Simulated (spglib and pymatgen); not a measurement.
K2CuBr3: a form to analyse

```
K2CuBr3
1.0
   12.62015     0.00000     0.00000
    0.00000     4.31113     0.00000
    0.00000     0.00000    13.22135
K Cu Br
8 4 12
Direct
  0.17660   0.25000   0.48401
  0.82340   0.75000   0.51599
  0.32340   0.75000   0.98401
  0.67660   0.25000   0.01599
  0.51224   0.25000   0.67782
  0.48776   0.75000   0.32218
  0.98776   0.75000   0.17782
  0.01224   0.25000   0.82218
  0.74553   0.75000   0.80276
  0.25447   0.25000   0.19724
  0.75447   0.25000   0.30276
  0.24553   0.75000   0.69724
  0.72478   0.75000   0.20946
  0.27522   0.25000   0.79054
  0.77522   0.25000   0.70946
  0.22478   0.75000   0.29054
  0.43977   0.25000   0.13844
  0.56023   0.75000   0.86156
  0.06023   0.75000   0.63844
  0.93977   0.25000   0.36156
  0.63262   0.25000   0.44628
  0.36738   0.75000   0.55372
  0.86738   0.75000   0.94628
  0.13262   0.25000   0.05372
```

**Question.** Compute the reciprocal basis b1, b2, b3 (a_i·b_j = 2π δ_ij).

**Answer.** rows in 1/Å:
```
0.4979  0.0000  0.0000
0.0000  1.4574  0.0000
0.0000  0.0000  0.4752
```

Zone volume 0.3448 Å⁻³.

**Question.** How many irreducible k-points remain of a Γ-centred 4×8×4 mesh, with time reversal?

**Answer.** 45 of 128.

Coordinates from mp-571440 of the Materials Project (computed, not measured). (spglib and pymatgen; tolerance 0.01 Å.)
